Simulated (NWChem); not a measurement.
C2H5FSi; SMILES [SiH3]C(=C)F

Computed with NWChem. Each level has its own optimisation; frequencies are unscaled.

For level Hartree-Fock/3-21G:

* **r C–C (Å)**: 1.309
* **highest harmonic frequency (cm⁻¹)**: 3433
* **lowest (cm⁻¹)**: 148
* **zero-point energy (kcal/mol)**: 39.8
* **dipole (D)**: 1.93

### Question
Estimate the same quantities for level BLYP/def2-SVP.

### Answer
The r C–C (Å) is 1.346. The highest harmonic frequency (cm⁻¹) is 3175, the lowest (cm⁻¹) is 137 and the zero-point energy (kcal/mol) is 35.9. The dipole (D) is 1.16.
